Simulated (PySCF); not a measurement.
FH2SbTe2, SMILES [TeH][Sb]([TeH])[F].

The structure is a stationary point at B3LYP-D3(BJ)/def2-SVP. The def2 effective core potentials stand for the cores of Sb, Te; spin–orbit coupling is left out.

Two levels are set side by side: TDDFT-PBE/def2-SVPD (PySCF) and TDDFT-PBE0/def2-SVPD (PySCF). Vertical, same geometry. The lowest singlet is HOMO→LUMO 92 % with PBE and HOMO→LUMO 79 %, HOMO→LUMO+1 13 % with the other functional; states are paired by order. Differences are taken from unrounded values.

```csv
quantity,TDDFT-PBE
lowest singlet excitation (eV),3.00
lowest triplet excitation (TDA) (eV),2.80
first bright state (f over 0.05) (eV),4.44
its oscillator strength,0.05
```

Q: These are the TDDFT-PBE values. What does TDDFT-PBE0 give? (Estimate from the structure and the level; the computed values follow.)

A: 
```
quantity                               TDDFT-PBE0  TDDFT-PBE minus TDDFT-PBE0
-------------------------------------  ----------  --------------------------
lowest singlet excitation (eV)               3.39                       -0.39
lowest triplet excitation (TDA) (eV)         2.98                       -0.18
first bright state (f over 0.05) (eV)        4.71                       -0.27
its oscillator strength                      0.05                        0.00
```

A lower first singlet is the usual sign of a functional without exact exchange. Differences between two approximate levels are no errors against the true value.

Rough cost on one machine, each run with all the roots and properties that it gave: TDDFT-PBE0 against TDDFT-PBE about 4 times.
